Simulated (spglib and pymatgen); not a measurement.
```
CELL_PARAMETERS angstrom
      5.35171     0.00000     0.00000
      0.00000     5.35171     0.00000
      0.00000     0.00000     7.50748
ATOMIC_POSITIONS crystal
  Ce 0.00000 0.00000 0.00000
  Ce 0.50000 0.50000 0.50000
  B  0.83267 0.50000 0.15120
  B  0.00000 0.33267 0.65120
  B  0.16733 0.50000 0.15120
  B  0.00000 0.66733 0.65120
  B  0.33267 0.00000 0.34880
  B  0.50000 0.16733 0.84880
  B  0.66733 0.00000 0.34880
  B  0.50000 0.83267 0.84880
  Rh 0.24890 0.50000 0.85506
  Rh 0.00000 0.74890 0.35506
  Rh 0.75110 0.50000 0.85506
  Rh 0.00000 0.25110 0.35506
  Rh 0.74890 0.00000 0.64494
  Rh 0.50000 0.75110 0.14494
  Rh 0.25110 0.00000 0.64494
  Rh 0.50000 0.24890 0.14494
```

Problem. Compute the reciprocal basis b1, b2, b3 (a_i·b_j = 2π δ_ij).

Solution. rows in 1/Å:
```
1.1741  0.0000  0.0000
0.0000  1.1741  0.0000
0.0000  0.0000  0.8369
```

Zone volume 1.154 Å⁻³.

Problem. How many irreducible k-points remain of a Γ-centred 6×6×5 mesh, with time reversal?

Solution. 30 of 180.

Coordinates from mp-1106048 of the Materials Project (computed, not measured). Analysis: spglib and pymatgen, 0.01 Å.
